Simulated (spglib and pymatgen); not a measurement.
**V2P in Pnma**

```cif
data_P4V8
_chemical_formula_sum 'V8 P4'
_space_group_name_H-M_alt 'Pnma'
_space_group_IT_number 62
_space_group_name_Hall '-P 2ac 2n'
_cell_length_a 6.14270
_cell_length_b 3.26234
_cell_length_c 7.53021
_cell_angle_alpha 90.000
_cell_angle_beta 90.000
_cell_angle_gamma 90.000
loop_
_atom_site_label
_atom_site_type_symbol
_atom_site_symmetry_multiplicity
_atom_site_Wyckoff_symbol
_atom_site_fract_x
_atom_site_fract_y
_atom_site_fract_z
_atom_site_occupancy
V1 V 4 c 0.45851 0.25000 0.16652 1
V2 V 4 c 0.13931 0.75000 0.05828 1
P1 P 4 c 0.24837 0.25000 0.85748 1
```

**Question.** Decompose the zone-centre vibrations into irreducible representations and say which are IR or Raman active.

**Answer.** Point group mmm, 12 atoms in the primitive cell, 36 modes. Γ = 6Ag + 3B1g + 6B2g + 3B3g + 3Au + 6B1u + 3B2u + 6B3u. Acoustic: B1u + B2u + B3u. IR active: 5B1u + 2B2u + 5B3u. Raman active: 6Ag + 3B1g + 6B2g + 3B3g. Silent: 3Au. (Labels as in phonopy's character tables, standard setting.)

Structure: Materials Project mp-20541, relaxed with DFT. Analysis: spglib and pymatgen, 0.01 Å.
